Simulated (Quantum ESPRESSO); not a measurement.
Cs2YTlCl6 (Fm-3m) under strain

```xyz
10
Lattice="0.0000 5.7498 5.7498 5.7498 0.0000 5.7498 5.7498 5.7498 0.0000" Properties=species:S:1:pos:R:3 pbc="T T T"
Cs     8.6247     8.6247     8.6247
Cs     2.8749     2.8749     2.8749
Y      0.0000     0.0000     0.0000
Tl     5.7498     5.7498     5.7498
Cl     2.6406     5.7498     5.7498
Cl     8.8590     5.7498     5.7498
Cl     5.7498     2.6406     5.7498
Cl     5.7498     8.8590     5.7498
Cl     5.7498     5.7498     2.6406
Cl     5.7498     5.7498     8.8590
```
The cell was made here from a computed Materials Project entry: atoms relaxed in the unchanged cell (PBE without dispersion, pw.x of a modified build of Quantum ESPRESSO, symmetry kept). The parent is Cs2YTlCl6 in Fm-3m; whether this form has been observed was not checked. Stability against distortions was not tested. The run has no spin polarisation.

The last row's change in full: strained by +2 % along the cube axis and by -1 % across it, atoms relaxed (PBE, pw.x of Quantum ESPRESSO); the other rows go along the same path.

Method: field gradients by a PBE PAW density (pw.x of Quantum ESPRESSO, JTH datasets) with the all-electron reconstruction of Petrilli and co-workers, 25 Ha, k-mesh 4×4×4 through Γ. Values are those of the named site's first atom. Cores are frozen. Against all-electron runs on small test molecules, this scheme's |Vzz| missed by −3 to −9 % on Cl. Cs, Y, Tl had no test against all-electron runs. Spin–orbit coupling is left out, a limit on Cs, Tl.

Unchanged cell: Vzz Y (a.u.) = 0.000, Vzz Tl (a.u.) = 0.000, Vzz Cl1 (a.u.) = 0.446, Vzz Cl2 (a.u.) = 0.446.

Task: How do these values move along the path (axial strain (%): -2, +2)?

Result: 
| axial strain (%) | Vzz Y (a.u.) | Vzz Tl (a.u.) | Vzz Cl1 (a.u.) | Vzz Cl2 (a.u.) |
|---|---|---|---|---|
| -2 | -0.141 | -0.517 | 0.449 | 0.429 |
| 0 | 0.000 | 0.000 | 0.446 | 0.446 |
| +2 | 0.133 | 0.471 | 0.438 | 0.452 |

As single numbers, gradients under 0.02 a.u. lie near what cutoff and mesh leave (some 0.003 a.u. in our sweeps); these rows share cutoff and mesh counts, so their differences are steadier.
